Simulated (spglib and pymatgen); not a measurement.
Simulated powder pattern, Fe Kα, λ = 1.93735 Å (kinematic, ideal powder, no thermal factors, no anomalous dispersion; the 14 strongest lines at most, above 1 %, up to 2θ = 90°):

```json
[
 {"2θ (°)": "14.13", "I/Imax (%)": "100"},
 {"2θ (°)": "24.61", "I/Imax (%)": "7.9"},
 {"2θ (°)": "28.49", "I/Imax (%)": "3.3"},
 {"2θ (°)": "29.08", "I/Imax (%)": "6.6"},
 {"2θ (°)": "37.99", "I/Imax (%)": "15"},
 {"2θ (°)": "46.19", "I/Imax (%)": "30"},
 {"2θ (°)": "51.90", "I/Imax (%)": "12"},
 {"2θ (°)": "52.67", "I/Imax (%)": "6.6"},
 {"2θ (°)": "54.08", "I/Imax (%)": "6.7"},
 {"2θ (°)": "57.25", "I/Imax (%)": "19"},
 {"2θ (°)": "59.29", "I/Imax (%)": "14"},
 {"2θ (°)": "66.11", "I/Imax (%)": "6.2"},
 {"2θ (°)": "70.79", "I/Imax (%)": "10"},
 {"2θ (°)": "77.09", "I/Imax (%)": "4.4"}
]
```

Q: To which candidate does the pattern belong?
A) RbCu3S2, C2/m (No. 12), a = 14.5901 Å, b = 3.8856 Å, c = 8.4561 Å, α = γ = 90.00°, β = 111.76°
B) Al(MoS2)4, R3m, hexagonal axes (No. 160), a = b = 6.9796 Å, c = 16.8325 Å, α = β = 90.00°, γ = 120.00°
C) Rb3InS3, C2/m (No. 12), a = 9.0088 Å, b = 13.6650 Å, c = 7.9328 Å, α = γ = 90.00°, β = 101.45°
D) Rb(MoS)3, P6₃/m (No. 176), a = b = 9.0913 Å, c = 4.4270 Å, α = β = 90.00°, γ = 120.00°

A: D, Rb(MoS)3, P6₃/m (No. 176), a = b = 9.0913 Å, c = 4.4270 Å, α = β = 90.00°, γ = 120.00°

Other candidates: RbCu3S2, DFT-relaxed, Materials Project mp-10985; Rb3InS3, DFT-relaxed, Materials Project mp-22303; Al(MoS2)4, DFT-relaxed, Materials Project mp-554868.

Coordinates from mp-8117 of the Materials Project (computed, not measured). Analysis: spglib and pymatgen, 0.01 Å.
